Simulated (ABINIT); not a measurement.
Worked example: self-consistent single point of Si (R-3m, 2 atoms in the cell) in ABINIT.

Method: PBEsol, PAW (JTH v2.0 PBE PAW, files made for PBE) (plane waves; ABINIT).

```xyz
2
Lattice="0.0000 2.7074 2.7074 2.7074 0.0000 2.7074 2.7074 2.7074 0.0000" Properties=species:S:1:pos:R:3 pbc="T T T"
Si     0.0289     0.0289     0.0289
Si     1.3537     1.3537     1.3537
```

Reference input (self-consistent single point, DFT, PBEsol, plane waves, PAW (JTH v2.0 PBE PAW, files made for PBE)): pseudos = [Si.GGA_PBE-JTH.xml]; ecut = 544 eV; pawecutdg = 1088 eV; pawxcdev = 0; ixc = -116133; occopt = 3; tsmear = 0.01 eV; ngkpt = 4 4 4; nshiftk = 1; shiftk = 0 0 0; potentials = JTH v2.0 PBE PAW; nband = 9. This run's input differs from it in these lines:

```diff
@@ -24,3 +24,3 @@
 kptopt 2
-ngkpt 4 4 4
+ngkpt 12 12 12
 nshiftk 1
```

Output, abridged:

```
 Symmetries : space group P1 (#  1); Bravais aP (primitive triclinic)

 -outvars: echo values of preprocessed input variables --------
            acell      7.2353394403E+00  7.2353394403E+00  7.2353394403E+00 Bohr
             ecut      1.99916330E+01 Hartree
              ixc     -116133
           kptopt           2
         kptrlatt       12    0    0      0   12    0      0    0   12
          kptrlen      8.68240733E+01
            natom           2
            nband           9
            ngfft          30      30      30
          ngfftdg          45      45      45
             nkpt         868
            nstep         100
             nsym           1
           ntypat           1
[... 115765 characters left out ...]
1  3.33333333E-01
                      -1.66666667E-01 -4.16666667E-01  3.33333333E-01
                      -8.33333333E-02 -4.16666667E-01  3.33333333E-01
   [... 266 lines left out ...]
           kptopt           2
         kptrlatt       12    0    0      0   12    0      0    0   12
          kptrlen      8.68240733E+01
            natom           2
            nband           9
            ngfft          30      30      30
          ngfftdg          45      45      45
             nkpt         868
            nstep         100
             nsym           1
           ntypat           1
           occopt           3
        pawecutdg      3.99832660E+01 Hartree
         pawxcdev           0
            rprim      0.0000000000E+00  7.0710678120E-01  7.0710678120E-01
                       7.0710678120E-01  0.0000000000E+00  7.0710678120E-01
                       7.0710678120E-01  7.0710678120E-01  0.0000000000E+00
          spgroup           1
           tolvrs      1.00000000E-10
           tsmear      3.67493254E-04 Hartree
            typat      1  1
           useylm           1
             xred      5.3310000000E-03  5.3310000000E-03  5.3310000000E-03
                       2.5000000000E-01  2.5000000000E-01  2.5000000000E-01
            znucl       14.00000

 The spacegroup number, the magnetic point group, and/or the number of symmetries
 have changed between the initial recognition based on the input file
 and a postprocessing based on the final acell, rprim, and xred.
 More details in the log file.
```

The run converged in 12 iterations. Against the reference run the free energy falls by 99.8 meV/atom, the pressure goes from 1.77 to 1.09 GPa, the largest force goes from 0.760 to 0.734 eV/Å and the gap on the mesh goes from 0.344 to 0.299 eV.

The starting cell has typed, rounded lattice constants, without a prior relaxation at this level. Its lattice was rescaled by up to half a per cent. One atom was moved a little off its site on purpose. The potentials were made for another functional than the one used.

Cost on one core of a shared machine: roughly 6 min.
